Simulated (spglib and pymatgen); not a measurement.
```cif
data_Cs4Se12Y4Zn4
_chemical_formula_sum 'Cs4 Y4 Zn4 Se12'
_space_group_name_H-M_alt 'Cmcm'
_space_group_IT_number 63
_space_group_name_Hall '-C 2c 2'
_cell_length_a 4.18110
_cell_length_b 16.21799
_cell_length_c 11.03438
_cell_angle_alpha 90.000
_cell_angle_beta 90.000
_cell_angle_gamma 90.000
loop_
_atom_site_label
_atom_site_type_symbol
_atom_site_symmetry_multiplicity
_atom_site_Wyckoff_symbol
_atom_site_fract_x
_atom_site_fract_y
_atom_site_fract_z
_atom_site_occupancy
Cs1 Cs 4 c 0.00000 0.74177 0.25000 1
Y1 Y 4 a 0.00000 0.00000 0.00000 1
Zn1 Zn 4 c 0.00000 0.46015 0.25000 1
Se1 Se 8 f 0.00000 0.38318 0.05861 1
Se2 Se 4 c 0.00000 0.05408 0.25000 1
```

Task: Treat the ions as point charges Cs +1, Y +3, Zn +2, Se -2: what are the Madelung potentials and the lattice sum per formula unit?

Result: Ewald energy -105.83 eV per CsYZnSe3 (-10211 kJ/mol). Potentials: Cs (4c) -9.39 V, Y (4a) -20.96 V, Zn (4c) -15.46 V, Se (8f) 17.41 V, Se (4c) 19.42 V (zero of potential: the cell average). This is the point-charge term alone, without repulsion, polarisation or covalency.

Coordinates from mp-574620 of the Materials Project (computed, not measured). (spglib and pymatgen; tolerance 0.01 Å.)
